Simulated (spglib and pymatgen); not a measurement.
# NdGeRh in Pnma

Space group Pnma (No. 62); a = 7.3172 Å, b = 4.4883 Å, c = 7.2524 Å, α = β = γ = 90.00°

| atom | site | symmetry | x | y | z |
|---|---|---|---|---|---|
| Nd | 4c | .m. | 0.4822 | 0.2500 | 0.3166 |
| Ge | 4c | .m. | 0.1979 | 0.7500 | 0.3934 |
| Rh | 4c | .m. | 0.1447 | 0.2500 | 0.5714 |

Question: List all atoms of the conventional cell.

Answer: 12 atoms, in fractional coordinates:

| atom | x | y | z |
|---|---|---|---|
| Nd | 0.0178 | 0.7500 | 0.8166 |
| Nd | 0.4822 | 0.2500 | 0.3166 |
| Nd | 0.5178 | 0.7500 | 0.6834 |
| Nd | 0.9822 | 0.2500 | 0.1834 |
| Ge | 0.1979 | 0.7500 | 0.3934 |
| Ge | 0.3021 | 0.2500 | 0.8934 |
| Ge | 0.6979 | 0.7500 | 0.1066 |
| Ge | 0.8021 | 0.2500 | 0.6066 |
| Rh | 0.1447 | 0.2500 | 0.5714 |
| Rh | 0.3553 | 0.7500 | 0.0714 |
| Rh | 0.6447 | 0.2500 | 0.9286 |
| Rh | 0.8553 | 0.7500 | 0.4286 |

Coordinates from mp-21044 of the Materials Project (computed, not measured). Analysis: spglib and pymatgen, 0.01 Å.
